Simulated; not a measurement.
Input and output of a self-consistent single point for MgI2 (P3m1, 3 atoms in the cell) (unnamed code).

Method of the run: PBE (plane waves, PAW; the unnamed code).

```xyz
3
Lattice="2.0854 -3.6120 0.0000 2.0854 3.6120 0.0000 0.0000 0.0000 6.8943" Properties=species:S:1:pos:R:3 pbc="T T T"
Mg     0.0000     0.0000     0.0500
I      2.0854     1.2040     1.6684
I      2.0854    -1.2040     5.2259
```

Reference input (self-consistent single point, DFT, PBE, plane waves, default PAW files): basis.ecutwfc = 30.9 Ry; kpoints.mp_grid.grid = 7 7 4; hamiltonian.xc = pbe; hamiltonian.pseudopotentials = {kind: paw} (the program's default PAW files); scf.occupations.method = fermi_dirac; scf.occupations.width = 0.0007 Ry. This run's input differs from it in these lines:

Input for the unnamed code:
```diff
@@ -13,3 +13,3 @@
 kpoints:
-  mp_grid: { grid: [7, 7, 4] }
+  mp_grid: { grid: [20, 20, 11] }
 hamiltonian:
```

The program printed (abridged):

```
SCF iter   1: F=—  HF=-16952.782198 eV  |F-HF|=—  |Δ(HF+E_count)|=         —  Δρ=6.74e-4  dr2=2.48e-4  ethr=1.77e-3  ⟨swp⟩=8.4  Hψ=59436  notcnv=0
all-band conjugate gradients solve this SCF's bands
preconditioner: auto → Resta (q_TF=auto, 2.364 Å⁻¹)
SCF iter   2: F=—  HF=-16952.781496 eV  |F-HF|=—  |Δ(HF+E_count)|=   7.02e-4  Δρ=4.99e-4  dr2=4.75e-4  ethr=5.63e-7  ⟨swp⟩=3.0  Hψ=30319  notcnv=0  defer=429
   [... lines left out ...]
SCF iter   4: F=—  HF=-16952.781512 eV  |F-HF|=—  |Δ(HF+E_count)|=   5.53e-5  Δρ=7.94e-5  dr2=1.01e-5  ethr=2.43e-7  ⟨swp⟩=3.0  Hψ=24181  notcnv=0  defer=429
SCF iter   5: F=—  HF=-16952.781515 eV  |F-HF|=—  |Δ(HF+E_count)|=   3.28e-6  Δρ=3.99e-5  dr2=3.59e-6  ethr=2.29e-8  ⟨swp⟩=3.0  Hψ=21413  notcnv=0  defer=429
SCF iter   6: F=—  HF=-16952.781515 eV  |F-HF|=—  |Δ(HF+E_count)|=   5.58e-7  Δρ=1.06e-5  dr2=2.31e-7  ethr=8.17e-9  ⟨swp⟩=3.0  Hψ=20659  notcnv=0  defer=429
SCF iter   7: F=-16952.781515 eV  HF=-16952.781515 eV  |F-HF|=6.30e-9  |Δ(HF+E_count)|=   2.77e-8  Δρ=2.51e-6  dr2=1.32e-8  ethr=2.27e-10  ⟨swp⟩=9.9  Hψ=52101  notcnv=0
SCF 1 converged in 7 iterations: F = -16952.781515 eV  dr2 = 1.32e-8
Free energy (F): -16952.781515 eV
Internal energy: -16952.781515 eV  (E = F + TS)
E sigma→0 (E₀):  -16952.781515 eV
Fermi energy:    6.514818 eV
--- Forces (eV/Å), atoms counted from 1 ---
  atom   1  Mg    -0.00000000     0.00000000    -0.27364924
  atom   2  I      0.00000000    -0.00000000     0.13038624
  atom   3  I      0.00000000     0.00000000     0.14325508
--- Stress (GPa, compression-positive) ---
        0.819523       0.000000      -0.000000
        0.000000       0.819523      -0.000000
       -0.000000      -0.000000       1.067972
  P = ⅓ Tr σ = 0.9023 GPa (9.023 kbar)
  The stress holds the Pulay correction. Without it, at fixed plane waves, as pw.x and ABINIT print it: P = 0.8890 GPa
```

The run converged in 7 iterations. Against the reference run the free energy is nearly the same (within 1 meV/atom), the pressure stays at 0.90 GPa, the largest force stays at 0.274 eV/Å and the gap on the mesh goes from 3.529 to 3.496 eV.

The starting cell has typed, rounded lattice constants, without a prior relaxation at this level. Its lattice was rescaled by up to half a per cent. One atom was moved a little off its site on purpose. Spin-orbit coupling is off. The unnamed code's pressure includes its estimate of the finite-basis (Pulay) stress.

Cost on one core of a shared machine: roughly 2 min.
